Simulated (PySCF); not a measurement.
Homolysis of single bonds, series silaethenyl-X. Gas-phase values, no solvent. One relaxed conformer stands for each flexible species; it need not be the lowest. Strings in code marks are SMILES.

Computed with PBE-D3(BJ)/def2-TZVP // PBE0-D3(BJ)/def2-TZVP in PySCF 2.14.0. 

| species | dipole moment (D) |
|---|---|
| radical fragment (`C=[SiH]`) | 0.50 |
| whole molecule (`C=[SiH]CC` (C–Si–C–C torsion 1°)) | – |
| radical fragment (`C[CH]C`) | 0.22 |
| whole molecule (`C=[SiH]Br`) | 0.67 |
| radical fragment (`C=[SiH][O]`) | 3.95 |
| whole molecule (`C=[SiH]C#N`) | 3.12 |
| radical fragment (`N#[C]`) | 1.15 |
| whole molecule (`C=[SiH]C(=O)O` (C–Si–C–O torsion 0°, Si–C–O–H torsion -180°)) | – |
| radical fragment (`[SH]`) | 0.87 |
| radical fragment (`[C]#C`) | 0.79 |
| whole molecule (`B[SiH]=C` (H–B–Si–C torsion 180°)) | – |
| radical fragment (`[BH2]`) | 0.51 |
